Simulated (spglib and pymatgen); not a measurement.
**TmCuSb$_{2}$ in P4/nmm**

Space group P4/nmm, origin choice 1 (No. 129); a = b = 4.2629 Å, c = 9.7706 Å, α = β = γ = 90.00°

| atom | site | symmetry | x | y | z |
|---|---|---|---|---|---|
| Tm | 2c | 4mm | 0.5000 | 0.0000 | 0.2465 |
| Cu | 2b | -4m2 | 0.5000 | 0.5000 | 0.5000 |
| Sb | 2a | -4m2 | 0.0000 | 0.0000 | 0.0000 |
| Sb | 2c | 4mm | 0.0000 | 0.5000 | 0.3393 |

Decompose the zone-centre vibrations into irreducible representations and say which are IR or Raman active.

Point group 4/mmm, 8 atoms in the primitive cell, 24 modes. Γ = 2A1g + 2B1g + 4Eg + 4A2u + 4Eu. Acoustic: A2u + Eu. IR active: 3A2u + 3Eu. Raman active: 2A1g + 2B1g + 4Eg. Silent: none. (Labels as in phonopy's character tables, standard setting.)

Structure: Materials Project mp-1079294, relaxed with DFT. Worked out with spglib and pymatgen to 0.01 Å.
